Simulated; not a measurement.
Density of states of a (100) slab of HfN (parent structure as set up here; 8 atoms in the cell).

```
HfN
1.0
    3.47650     0.00000     0.00000
    0.00000     6.45320     0.00000
    0.00000     0.00000    18.68540
Hf N
4 4
Direct
  0.25000   0.69520   0.47205
  0.25000   0.80480   0.62538
  0.75000   0.30480   0.46862
  0.75000   0.19520   0.62194
  0.25000   0.06960   0.52795
  0.25000   0.43040   0.37462
  0.75000   0.93040   0.41271
  0.75000   0.56960   0.56604
```

Method: PBE, harder PAW files (source: dft) (plane waves).

SCF settings: basis.ecutwfc = 870 eV; kpoints.mp_grid.grid = 6 3 1; hamiltonian.xc = pbe; hamiltonian.pseudopotentials = {kind: paw, source: dft}; scf.occupations.method = cold; scf.occupations.width = 0.1 eV. Keys of the DOS step: output.dos.nscf_kmesh.grid = 14 8 1.

The starting cell was generated: these elements placed on a structure prototype, without a prior relaxation; it need not be a known phase or ordering of this composition. The slab is cut from that crystal, and its faces are unrelaxed. Spin-orbit coupling is off. Spin polarisation is off, though cut faces can carry moments. The two faces of this cut differ, and no dipole correction was used.

Total DOS (both spins), as means of the tabulated values in each energy bin; the zero is the program's Fermi level or highest filled level, and the curve is cut to this window:

```
E (eV) | states/eV/cell
    -7.75 |  0.00
    -7.25 |  0.00
    -6.75 |  0.00
    -6.25 |  0.00
    -5.75 |  0.00
    -5.25 |  0.00
    -4.75 | ###### 2.13
    -4.25 | ############### 5.89
    -3.75 | ########### 4.17
    -3.25 | ################## 6.96
    -2.75 | ########### 4.20
    -2.25 | ## 0.82
    -1.75 | ########## 3.83
    -1.25 | ##################### 8.00
    -0.75 | ###################### 8.52
    -0.25 | ############################## 11.5
     0.25 | #################### 7.49
     0.75 | ############## 5.28
```

Keys are those of the program.
